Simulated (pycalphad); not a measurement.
# Phase fractions of Mg-27.3Zn (at.%)

Source of the numbers: pycalphad with the COST 507 light-alloy database (1999); pressure 1 atm. The data set is of 1999 and partly superseded. Phase fractions are per mole of atoms.

```json
[
 {"T (K)": "670", "liquid": "1.000", "hcp": "-", "MGZN": "-"},
 {"T (K)": "630", "liquid": "0.974", "hcp": "0.026", "MGZN": "-"},
 {"T (K)": "590", "liquid": "-", "hcp": "0.500", "MGZN": "0.500"},
 {"T (K)": "550", "liquid": "-", "hcp": "0.495", "MGZN": "0.505"},
 {"T (K)": "510", "liquid": "-", "hcp": "0.490", "MGZN": "0.510"},
 {"T (K)": "470", "liquid": "-", "hcp": "0.486", "MGZN": "0.514"},
 {"T (K)": "430", "liquid": "-", "hcp": "0.482", "MGZN": "0.518"},
 {"T (K)": "390", "liquid": "-", "hcp": "0.480", "MGZN": "0.520"},
 {"T (K)": "350", "liquid": "-", "hcp": "0.478", "MGZN": "0.522"}
]
```

Database names, with the compositions (at.%) that they take in these runs: MGZN: Zn 52 Mg 48.
